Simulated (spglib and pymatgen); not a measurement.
## La4Cu3MoO12 structure problem

Space group P2₁/m (No. 11); a = 6.9399 Å, b = 10.9472 Å, c = 7.9915 Å, α = γ = 90.00°, β = 90.08°

| atom | site | symmetry | x | y | z |
|---|---|---|---|---|---|
| La | 4f | 1 | 0.7624 | 0.0016 | 0.3700 |
| La | 4f | 1 | 0.2488 | 0.5021 | 0.1205 |
| Cu | 2e | m | 0.1098 | 0.2500 | 0.9092 |
| Cu | 2e | m | 0.1156 | 0.2500 | 0.3433 |
| Cu | 2e | m | 0.5441 | 0.2500 | 0.1267 |
| Mo | 2e | m | 0.5792 | 0.2500 | 0.6224 |
| O | 2e | m | 0.7154 | 0.2500 | 0.4238 |
| O | 4f | 1 | 0.5802 | 0.0736 | 0.6235 |
| O | 4f | 1 | 0.5843 | 0.0844 | 0.1255 |
| O | 4f | 1 | 0.0840 | 0.0824 | 0.3718 |
| O | 4f | 1 | 0.0850 | 0.0835 | 0.8776 |
| O | 2e | m | 0.3118 | 0.2500 | 0.6197 |
| O | 2e | m | 0.2899 | 0.7500 | 0.1759 |
| O | 2e | m | 0.2626 | 0.2500 | 0.1250 |

Primitive lattice vectors (Å):
```
 6.9399   0.0000   0.0000
 0.0000  10.9472   0.0000
-0.0110   0.0000   7.9915
```

Problem. Compute the reciprocal basis b1, b2, b3 (a_i·b_j = 2π δ_ij).

Solution. rows in 1/Å:
```
0.9054  0.0000  0.0013
0.0000  0.5740  0.0000
0.0000  0.0000  0.7862
```

Zone volume 0.4086 Å⁻³.

Problem. Reduce the Γ-centred 7×4×6 Monkhorst–Pack mesh by symmetry and time reversal: how many points are left?

Solution. 66 of 168.

The structure is the DFT-relaxed one (GGA, GGA+U or r2SCAN) of Materials Project entry mp-554177. By spglib and pymatgen, symprec 0.01 Å.
